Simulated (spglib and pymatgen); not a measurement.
## TaMoS4: one structure

```yaml
crystal:
  lattice:
    - [6.36294, -1.63715, 0.00000]
    - [6.36294, 1.63715, 0.00000]
    - [-0.84956, 0.00000, 5.61444]
  atoms:
    - { symbol: Ta, position: [0.75006, 0.75006, 0.91332] }
    - { symbol: Mo, position: [0.24998, 0.24998, 0.41869] }
    - { symbol: S, position: [0.37314, 0.37314, 0.78827] }
    - { symbol: S, position: [0.87116, 0.87116, 0.29433] }
    - { symbol: S, position: [0.62879, 0.62879, 0.21308] }
    - { symbol: S, position: [0.12677, 0.12677, 0.70561] }
```

Question: Give the reciprocal lattice vectors (with 2π) and the volume of the Brillouin zone.

Answer: rows in 1/Å:
```
 0.4937  -1.9189   0.0747
 0.4937   1.9189   0.0747
 0.0000   0.0000   1.1191
```

Zone volume 2.121 Å⁻³.

Question: How many irreducible k-points remain of a Γ-centred 10×10×6 mesh, with time reversal?

Answer: 172 of 600.

Structure: Materials Project mp-1217917, relaxed with DFT. Analysis: spglib and pymatgen, 0.01 Å.
